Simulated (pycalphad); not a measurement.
Computed with pycalphad from the COST 507 light-alloy database (1999), at 1 atm. The database dates from 1999; later assessments differ in places, in temperatures and in the compounds included. Phase fractions are per mole of atoms.

Task: Give the equilibrium state of Al-13.04Mn-0.34Fe (at.%) at 677 °C.

Result: AL6MN, fraction 0.930, with 13.9 Mn, 0.36 Fe at.%; liquid, fraction 0.070, with 1.3 Mn, 0.02 Fe at.%.

Task: Give the equilibrium state of Al-13.04Mn-0.34Fe (at.%) at 302 °C.

Result: 
```
T = 575.00 K, P = 101325 Pa, N = 1 mol of atoms
G = -31891 J/mol, H = -9424 J/mol, S = 39.07 J/(mol K)  (SER reference)
chemical potentials (J/mol): Al -18883, Mn -114953, Fe -159951
phase             fraction      x(Al)      x(Mn)      x(Fe)
AL6MN               0.8626     0.8571     0.1389     0.0039
AL12MN              0.1374     0.9231     0.0769   3.15e-07
```

Database names, with the compositions (at.%) that they take in these runs: AL6MN: Al 86 Mn 14; AL12MN: Al 92 Mn 8.
